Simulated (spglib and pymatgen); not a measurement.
# HoIn$_{3}$ in Pm-3m

Space group Pm-3m (No. 221); a = b = c = 4.602 Å, α = β = γ = 90.00°

```tsv
atom	site	symmetry	x	y	z
Ho	1a	m-3m	0.0000	0.0000	0.0000
In	3c	4/mm.m	0.0000	0.5000	0.5000
```

How many optical modes are there at Γ, of which symmetry, and which show in IR and Raman spectra?

Point group m-3m, 4 atoms in the primitive cell, 12 modes. Γ = 3T1u + T2u. Acoustic: T1u. IR active: 2T1u. Raman active: none. Silent: T2u. (Labels as in phonopy's character tables, standard setting.)

Structure: Materials Project mp-21431, relaxed with DFT. By spglib and pymatgen, symprec 0.01 Å.
